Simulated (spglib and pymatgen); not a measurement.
MgCrF₆: one structure

A powder of MgCrF₆ is trigonal.

Simulated powder pattern, Cu Kα, λ = 1.54184 Å (kinematic, ideal powder, no thermal factors, no anomalous dispersion; the 18 strongest lines at most, above 1 %, up to 2θ = 90°):

```tsv
2θ (°)	I/Imax (%)
20.18	6.9
21.65	18
24.64	100
34.19	15
41.63	39
50.51	19
55.71	30
56.84	3.3
58.23	10
60.01	2.7
63.60	7.4
64.77	13
67.46	2.6
72.02	5.5
75.14	4.5
75.26	3.0
81.72	6.9
83.26	3.2
```

Task: Assign Miller indices and find the cell.

Result: Centring R, a = b = 4.986 Å, c = 13.204 Å, α = β = 90.00°, γ = 120.00°. Lines: 20.18° (0003), 21.65° (1 0 -1 1), 24.64° (0 1 -1 2), 34.19° (1 0 -1 4), 41.63° (1 1 -2 3)+(2 -1 -1 3), 50.51° (0 2 -2 4), 55.71° (1 1 -2 6)+(2 -1 -1 6), 56.84° (2 1 -3 1)+(3 -1 -2 1), 58.23° (1 2 -3 2)+(3 -2 -1 2), 60.01° (0 1 -1 8), 63.60° (2 1 -3 4)+(3 -1 -2 4), 64.77° (3 0 -3 0), 67.46° (1 2 -3 5)+(3 -2 -1 5), 72.02° (2 0 -2 8), 75.14° (2 -1 -1 9)+(1 1 -2 9), 75.26° (1 0 -1 10), 81.72° (3 1 -4 2)+(4 -1 -3 2), 83.26° (3 -2 -1 8)+(1 2 -3 8). The structure behind the pattern has space group R-3, hexagonal axes (No. 148); the lines alone need not fix it.

The structure is the DFT-relaxed one (GGA, GGA+U or r2SCAN) of Materials Project entry mp-554955. Analysis: spglib and pymatgen, 0.01 Å.
